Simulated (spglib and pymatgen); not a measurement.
```cif
data_Cu2La10Pb6
_chemical_formula_sum 'La10 Cu2 Pb6'
_space_group_name_H-M_alt 'P63/mcm'
_space_group_IT_number 193
_space_group_name_Hall '-P 6c 2'
_cell_length_a 9.75469
_cell_length_b 9.75469
_cell_length_c 7.13408
_cell_angle_alpha 90.000
_cell_angle_beta 90.000
_cell_angle_gamma 120.000
loop_
_atom_site_label
_atom_site_type_symbol
_atom_site_symmetry_multiplicity
_atom_site_Wyckoff_symbol
_atom_site_fract_x
_atom_site_fract_y
_atom_site_fract_z
_atom_site_occupancy
La1 La 6 g 0.25244 0.25244 0.25000 1
La2 La 4 d 0.33333 0.66667 0.00000 1
Cu1 Cu 2 b 0.00000 0.00000 0.00000 1
Pb1 Pb 6 g 0.60566 0.60566 0.25000 1
```

Task: What layers does a cut along (100) meet, and what is the surface unit cell?

Result: Surface mesh 7.134 Å × 9.755 Å, angle 90.0°, area 69.59 Å². The stacking repeats (up to a lateral shift) every 8.448 Å. Layers (atoms within 0.1 Å grouped), per mesh:

```csv
layer,height (Å),atoms,gap to next (Å)
1,0.00,Pb2 Cu2 La2,2.13
2,2.13,La2,0.68
3,2.82,La2,0.52
4,3.33,Pb2,1.79
5,5.12,Pb2,0.52
6,5.63,La2,0.68
7,6.32,La2,2.13
```

Coordinates from mp-1188578 of the Materials Project (computed, not measured). (spglib and pymatgen; tolerance 0.01 Å.)
